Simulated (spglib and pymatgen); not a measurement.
Space group Pbam (No. 55); a = 6.036 Å, b = 11.674 Å, c = 3.549 Å, α = β = γ = 90.00°

```csv
atom,site,symmetry,x,y,z
Nd,4g,..m,0.1238,0.1514,0.0000
Cr,4g,..m,0.1200,0.4223,0.0000
B,4h,..m,0.2767,0.3185,0.5000
B,4h,..m,0.3592,0.4673,0.5000
B,4h,..m,0.3888,0.0456,0.5000
B,4h,..m,0.4771,0.1888,0.5000
```

Task: List the spots of the zero-order Laue zone for the beam along [111].

Result: one of each Friedel pair, out to 0.94 1/Å (kinematic intensities, thin crystal, no double diffraction; above 0.5 % of the strongest):

```json
[
 {"hkl": "1 -2 1", "g (1/Å)": "0.369", "d (Å)": "2.710", "I (%)": "22"},
 {"hkl": "2 -1 -1", "g (1/Å)": "0.443", "d (Å)": "2.256", "I (%)": "100"},
 {"hkl": "2 -3 1", "g (1/Å)": "0.505", "d (Å)": "1.979", "I (%)": "50"},
 {"hkl": "3 -3 0", "g (1/Å)": "0.560", "d (Å)": "1.787", "I (%)": "31"},
 {"hkl": "3 -2 -1", "g (1/Å)": "0.596", "d (Å)": "1.677", "I (%)": "0.8"},
 {"hkl": "1 -3 2", "g (1/Å)": "0.641", "d (Å)": "1.560", "I (%)": "11"},
 {"hkl": "3 -4 1", "g (1/Å)": "0.666", "d (Å)": "1.501", "I (%)": "14"},
 {"hkl": "4 -4 0", "g (1/Å)": "0.746", "d (Å)": "1.340", "I (%)": "15"},
 {"hkl": "3 -1 -2", "g (1/Å)": "0.756", "d (Å)": "1.322", "I (%)": "1.4"},
 {"hkl": "3 -5 2", "g (1/Å)": "0.865", "d (Å)": "1.156", "I (%)": "4.1"},
 {"hkl": "1 2 -3", "g (1/Å)": "0.878", "d (Å)": "1.139", "I (%)": "3.3"},
 {"hkl": "4 -2 -2", "g (1/Å)": "0.887", "d (Å)": "1.128", "I (%)": "1.6"},
 {"hkl": "2 1 -3", "g (1/Å)": "0.912", "d (Å)": "1.097", "I (%)": "20"},
 {"hkl": "1 -4 3", "g (1/Å)": "0.927", "d (Å)": "1.079", "I (%)": "10"},
 {"hkl": "5 -5 0", "g (1/Å)": "0.933", "d (Å)": "1.072", "I (%)": "1.7"},
 {"hkl": "5 -4 -1", "g (1/Å)": "0.940", "d (Å)": "1.064", "I (%)": "5.4"}
]
```

Structure: Materials Project mp-1190818, relaxed with DFT. (spglib and pymatgen; tolerance 0.01 Å.)
